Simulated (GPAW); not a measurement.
# GPAW run on YbAl2Ga2 (P1, 5 atoms in the cell): self-consistent single point

Level of theory: LDA (Perdew-Wang 92), GPAW PAW datasets LDA (gpaw-data 1.0.1) (plane waves; GPAW 25.7.0).

Input:

```python
from ase import Atoms
from ase.units import GPa
from gpaw import GPAW

atoms = Atoms(['Yb', 'Al', 'Al', 'Ga', 'Ga'],
              cell=[[-2.127535, 2.127535, 5.464155],
                    [2.127535, -2.127535, 5.464155],
                    [2.127535, 2.127535, -5.464155]],
              scaled_positions=[[0.000095, -0.010339, -0.009986],
                                [0.753362, 0.243694, 0.492456],
                                [0.272662, 0.768286, 0.533472],
                                [0.594509, 0.614182, -0.009310],
                                [0.379372, 0.384177, -0.006632]],
              pbc=True)

calc = GPAW(mode={'name': 'pw', 'ecut': 800},
            xc='LDA',
            kpts={'size': (4, 4, 5), 'gamma': True},
            occupations={'name': 'fermi-dirac', 'width': 0.1},
            nbands=-11,
            convergence={'density': 1e-05},
            symmetry={'symmorphic': False, 'tolerance': 0.0005},
            maxiter=150)

atoms.calc = calc

energy = atoms.get_potential_energy()
print('Energy (eV):', round(energy, 6))
forces = atoms.get_forces()
print('Forces (eV/Ang):')
print(forces.round(5))
stress = atoms.get_stress()
print('Stress (GPa, Voigt):', (stress / GPa).round(4))
```

Output, abridged:

```
Input parameters:
  convergence: {density: 1e-05}
  kpts: {gamma: True,
         size: (4, 4, 5)}
  maxiter: 150
  mode: {ecut: 800,
         name: pw}
  nbands: -11
  occupations: {name: fermi-dirac,
                width: 0.1}
  symmetry: {symmorphic: False,
             tolerance: 0.0005}

species:
  Yb:
    name: Ytterbium
    Z: 70.0
    valence: 24
    core: 46
    charge: 0.0
    file: Yb.LDA.gz

    # Using partial waves for Yb as LCAO basis

  Al:
    name: Aluminium
    Z: 13.0
    valence: 3
    core: 10
    charge: 0.0
    file: Al.LDA.gz

    # Using partial waves for Al as LCAO basis

  Ga:
    name: Gallium
    Z: 31.0
    valence: 3
    core: 28
    charge: 0.0
    file: Ga.LDA.gz

    # Using partial waves for Ga as LCAO basis

Reference energy: -501123.385019  # eV

Spin-paired calculation

Convergence criteria:
 Maximum [total energy] change in last 3 cyles: 0.0005 eV / valence electron
 Maximum integral of absolute [dens]ity change: 1e-05 electrons / valence electron
 Maximum integral of absolute [eigenst]ate change: 4e-08 eV^2 / valence electron
 Maximum number of scf [iter]ations: 150

Symmetries present (total): 1
Symmetries with fractional translations: 0
80 k-points: 4 x 4 x 5 Monkhorst-Pack grid + [1/8,1/8,0.000000]
42 k-points in the irreducible part of the Brillouin zone
       k-points in crystal coordinates                weights
   0:     0.00000000    0.00000000    0.00000000          1/80
   1:     0.00000000    0.00000000    0.20000000          2/80
   2:     0.00000000    0.00000000    0.40000000          2/80
   [... 7 lines left out ...]
          ...
  41:     0.50000000    0.50000000    0.40000000          2/80

Wave functions: Plane wave expansion
  Cutoff energy: 800.000 eV
  Number of coefficients (min, max): 5049, 5112
  Pulay-stress correction: 0.000000 eV/Ang^3 (de/decut=0.000000)

Occupation numbers: Fermi-Dirac:
  width: 0.1000  # eV

Eigensolver

Densities:
  Coarse grid: 42*42*42 grid
  Fine grid: 84*84*84 grid
  Total Charge: 0.000000

Density mixing:
  Method: separate
  Backend: pulay
  Linear mixing parameter: 0.05
  old densities: 5
  Damping of long wavelength oscillations: 50

Hamiltonian:
  XC and Coulomb potentials evaluated on a 84*84*84 grid
  External potential:
    NoExternalPotential

Number of atoms: 5
Number of atomic orbitals: 36
Number of bands in calculation: 29
Number of valence electrons: 36
Bands to converge: occupied

Density initialized from atomic densities
  29 bands from LCAO basis set

Atomic positions and initial magnetic moments

Positions:
   0 Yb    -0.043444    0.000953   -0.001410    ( 0.0000,  0.0000,  0.0000)
   1 Al    -0.036619    2.132054    2.757213    ( 0.0000,  0.0000,  0.0000)
   2 Al     2.189438    0.080523    2.772928    ( 0.0000,  0.0000,  0.0000)
   3 Ga     0.022048   -0.061662    6.655346    ( 0.0000,  0.0000,  0.0000)
   4 Ga    -0.003887   -0.024333    4.208388    ( 0.0000,  0.0000,  0.0000)

Unit cell:
           periodic     x           y           z      points  spacing
  1. axis:    yes   -2.127535    2.127535    5.464155    42     0.0944
  2. axis:    yes    2.127535   -2.127535    5.464155    42     0.0944
  3. axis:    yes    2.127535    2.127535   -5.464155    42     0.0716

  Lengths:   6.237772   6.237772   6.237772
  Angles:  140.115491 140.115491  57.677984

Effective grid spacing dv^(1/3) = 0.1101

     iter     time        total  log10-change:
                         energy   eigst   dens
iter:   1 --:--:--   -33.277260
iter:   2 --:--:--   -23.462933   +0.03  -0.66
iter:   3 --:--:--   -22.249192   -1.98  -1.20
iter:   4 --:--:--   -19.848743   -0.49  -1.23
iter:   5 --:--:--   -20.066862   -1.95  -1.22
iter:   6 --:--:--   -19.674564   -0.85  -1.21
   [... 22 lines left out ...]
iter:  29 --:--:--   -19.829185   -1.23  -2.23
iter:  30 --:--:--   -19.102370   -1.92  -1.77
iter:  31 --:--:--   -18.972795   -2.47  -2.02
iter:  32 --:--:--   -18.863421   -2.30  -2.14
iter:  33 --:--:--   -18.857346   -3.26  -2.47
iter:  34 --:--:--   -18.858220c  -3.50  -2.45
iter:  35 --:--:--   -18.909633   -2.50  -2.21
iter:  36 --:--:--   -19.102863   -1.93  -2.30
iter:  37 --:--:--   -18.937817   -1.90  -1.53
iter:  38 --:--:--   -18.897188   -3.78  -2.25
iter:  39 --:--:--   -18.885134   -4.05  -2.42
iter:  40 --:--:--   -18.860792   -2.63  -2.52
iter:  41 --:--:--   -18.864931   -3.24  -2.12
iter:  42 --:--:--   -18.914118   -2.86  -3.10
iter:  43 --:--:--   -18.894706   -3.98  -2.34
iter:  44 --:--:--   -18.877823   -3.76  -2.44
iter:  45 --:--:--   -18.858846   -3.38  -2.66
iter:  46 --:--:--   -18.862851   -4.64  -2.73
iter:  47 --:--:--   -18.871757c  -4.00  -3.23
iter:  48 --:--:--   -18.863336c  -4.34  -2.87
iter:  49 --:--:--   -18.863957c  -6.05  -3.50
iter:  50 --:--:--   -18.864892c  -5.65  -3.57
iter:  51 --:--:--   -18.864105c  -6.22  -3.71
iter:  52 --:--:--   -18.864360c  -7.27  -3.92
iter:  53 --:--:--   -18.864158c  -7.25  -3.97
iter:  54 --:--:--   -18.864169c  -7.43c -4.08
iter:  55 --:--:--   -18.864150c  -8.59c -4.65
iter:  56 --:--:--   -18.864151c  -8.94c -4.64
iter:  57 --:--:--   -18.864152c  -8.42c -4.62
iter:  58 --:--:--   -18.864149c  -9.22c -4.87
iter:  59 --:--:--   -18.864148c  -9.55c -4.96
iter:  60 --:--:--   -18.864150c  -9.67c -5.19c

Converged after 60 iterations.

Dipole moment: (1.875003, 0.391580, -0.399901) |e|*Ang

Energy contributions relative to reference atoms: (reference = -501123.385019)

Kinetic:         +4.594446
Potential:       +3.042691
External:        +0.000000
XC:             -26.832159
Entropy (-ST):   -0.104547
Local:           +0.383146
SIC:             +0.000000
--------------------------
Free energy:    -18.916424
Extrapolated:   -18.864150

Showing only first 2 kpts
 Kpt  Band  Eigenvalues  Occupancy
  0    16      6.72646    1.86936
  0    17      6.83003    1.67103
  0    18      7.29610    0.09169
  0    19      7.33289    0.06438

  1    16      6.41904    1.99356
  1    17      6.45039    1.99120
  1    18      8.52482    0.00000
  1    19      9.13329    0.00000

Fermi level: 6.99255

No gap
No difference between direct/indirect transitions
Energy (eV): -18.86415

Forces in eV/Ang:
  0 Yb    0.09649   -0.05468    0.05425
  1 Al    0.28876   -0.01482   -0.27805
  2 Al   -0.43678   -0.48907   -0.27863
  3 Ga   -0.23743    0.45016    0.18889
  4 Ga    0.28937    0.10836    0.31350

Stress tensor:
     0.026404    -0.002134    -0.007184
    -0.002134     0.028340     0.001966
    -0.007184     0.001966     0.023144
Stress (GPa, Voigt): [ 4.2303  4.5405  3.708   0.315  -1.1509 -0.3419]
```

The run converged in 60 iterations. GPAW prints stress with tension positive.

The starting cell comes from a database of computed structures (which also holds hypothetical and non-ambient phases and stackings), without a prior relaxation at this level. Its atoms were displaced at random from the sites of space group no. 139. Spin-orbit coupling is off. Spin polarisation is off. With a pressure of about -4 GPa the cell is away from its equilibrium volume at this level.

Cost on one core of a shared machine: roughly 7 min.
